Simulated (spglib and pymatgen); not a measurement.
Simulated powder pattern, Cu Kα, λ = 1.54184 Å (kinematic, ideal powder, no thermal factors, no anomalous dispersion; the 14 strongest lines at most, above 1 %, up to 2θ = 90°):

| 2θ (°) | I/Imax (%) |
|---|---|
| 14.92 | 29 |
| 24.71 | 28 |
| 25.04 | 36 |
| 27.16 | 58 |
| 28.81 | 100 |
| 29.57 | 73 |
| 29.71 | 33 |
| 31.54 | 43 |
| 31.85 | 85 |
| 32.54 | 30 |
| 34.51 | 31 |
| 34.69 | 72 |
| 37.33 | 42 |
| 42.43 | 29 |

Problem. Pick the candidate that matches the pattern.
(A) Tb2Fe17N3, R-3m, hexagonal axes (No. 166), a = b = 8.6265 Å, c = 12.5831 Å, α = β = 90.00°, γ = 120.00°
(B) Y3Te3N, P2₁/c (No. 14), a = 8.1279 Å, b = 11.9811 Å, c = 8.6592 Å, α = γ = 90.00°, β = 108.65°
(C) Dy3Te3N, P2₁/c (No. 14), a = 8.0996 Å, b = 11.9604 Å, c = 8.6386 Å, α = γ = 90.00°, β = 108.88°
(D) Tb3Te3N, P2₁/c (No. 14), a = 8.1436 Å, b = 12.0276 Å, c = 8.6749 Å, α = γ = 90.00°, β = 108.86°

Solution. D, Tb3Te3N, P2₁/c (No. 14), a = 8.1436 Å, b = 12.0276 Å, c = 8.6749 Å, α = γ = 90.00°, β = 108.86°

Other candidates: Y3Te3N, DFT-relaxed, Materials Project mp-1193658; Dy3Te3N, DFT-relaxed, Materials Project mp-1192365; Tb2Fe17N3, DFT-relaxed, Materials Project mp-1191945.

Structure: Materials Project mp-1192600, relaxed with DFT. By spglib and pymatgen, symprec 0.01 Å.
